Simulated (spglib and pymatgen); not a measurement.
# Rb2LiBiF6 structure problem

```cif
data_Bi4F24Li4Rb8
_chemical_formula_sum 'Rb8 Li4 Bi4 F24'
_space_group_name_H-M_alt 'Fm-3m'
_space_group_IT_number 225
_space_group_name_Hall '-F 4 2 3'
_cell_length_a 8.85324
_cell_length_b 8.85324
_cell_length_c 8.85324
_cell_angle_alpha 90.000
_cell_angle_beta 90.000
_cell_angle_gamma 90.000
loop_
_atom_site_label
_atom_site_type_symbol
_atom_site_symmetry_multiplicity
_atom_site_Wyckoff_symbol
_atom_site_fract_x
_atom_site_fract_y
_atom_site_fract_z
_atom_site_occupancy
Rb1 Rb 8 c 0.25000 0.25000 0.25000 1
Li1 Li 4 b 0.50000 0.50000 0.50000 1
Bi1 Bi 4 a 0.00000 0.00000 0.00000 1
F1 F 24 e 0.00000 0.00000 0.25751 1
```

Question: Which lines does a powder of this crystal give with neutron radiation (λ = 1.5401 Å)?

Answer: Simulated powder pattern, neutron, λ = 1.5401 Å (kinematic, ideal powder, no thermal factors, coherent scattering alone; the 30 strongest lines at most, above 1 %, up to 2θ = 90°):

```json
[
 {"2θ (°)": "17.33", "I/Imax (%)": "17", "hkl": "(111)"},
 {"2θ (°)": "20.04", "I/Imax (%)": "1.7", "hkl": "(200)"},
 {"2θ (°)": "28.48", "I/Imax (%)": "11", "hkl": "(220)"},
 {"2θ (°)": "33.53", "I/Imax (%)": "22", "hkl": "(311)"},
 {"2θ (°)": "35.07", "I/Imax (%)": "94", "hkl": "(222)"},
 {"2θ (°)": "40.72", "I/Imax (%)": "94", "hkl": "(400)"},
 {"2θ (°)": "44.56", "I/Imax (%)": "18", "hkl": "(331)"},
 {"2θ (°)": "45.78", "I/Imax (%)": "1.3", "hkl": "(420)"},
 {"2θ (°)": "50.44", "I/Imax (%)": "7.7", "hkl": "(422)"},
 {"2θ (°)": "53.74", "I/Imax (%)": "9.6", "hkl": "(333)+(511)"},
 {"2θ (°)": "58.95", "I/Imax (%)": "100", "hkl": "(440)"},
 {"2θ (°)": "61.94", "I/Imax (%)": "9.9", "hkl": "(531)"},
 {"2θ (°)": "66.75", "I/Imax (%)": "5.7", "hkl": "(620)"},
 {"2θ (°)": "69.55", "I/Imax (%)": "6.4", "hkl": "(533)"},
 {"2θ (°)": "70.47", "I/Imax (%)": "88", "hkl": "(622)"},
 {"2θ (°)": "74.11", "I/Imax (%)": "48", "hkl": "(444)"},
 {"2θ (°)": "76.80", "I/Imax (%)": "9.0", "hkl": "(711)+(551)"},
 {"2θ (°)": "81.22", "I/Imax (%)": "8.5", "hkl": "(642)"},
 {"2θ (°)": "83.84", "I/Imax (%)": "22", "hkl": "(731)+(553)"},
 {"2θ (°)": "88.19", "I/Imax (%)": "30", "hkl": "(800)"}
]
```

Coordinates from mp-1110656 of the Materials Project (computed, not measured). By spglib and pymatgen, symprec 0.01 Å.
